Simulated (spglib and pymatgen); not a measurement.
**LaSbTe in Pnma**

Space group Pnma (No. 62); a = 19.465 Å, b = 4.411 Å, c = 4.454 Å, α = 90.00°, β = 90.00°, γ = 90.00°

| atom | site | symmetry | x | y | z |
|---|---|---|---|---|---|
| La | 4c | .m. | 0.1398 | 0.2500 | 0.7632 |
| Sb | 4c | .m. | 0.0014 | 0.2500 | 0.2817 |
| Te | 4c | .m. | 0.1866 | 0.7500 | 0.2621 |

Question: How many optical modes are there at Γ, of which symmetry, and which show in IR and Raman spectra?

Answer: Point group mmm, 12 atoms in the primitive cell, 36 modes. Γ = 6Ag + 3B1g + 6B2g + 3B3g + 3Au + 6B1u + 3B2u + 6B3u. Acoustic: B1u + B2u + B3u. IR active: 5B1u + 2B2u + 5B3u. Raman active: 6Ag + 3B1g + 6B2g + 3B3g. Silent: 3Au. (Labels as in phonopy's character tables, standard setting.)

Structure: Materials Project mp-1185210, relaxed with DFT. By spglib and pymatgen, symprec 0.01 Å.
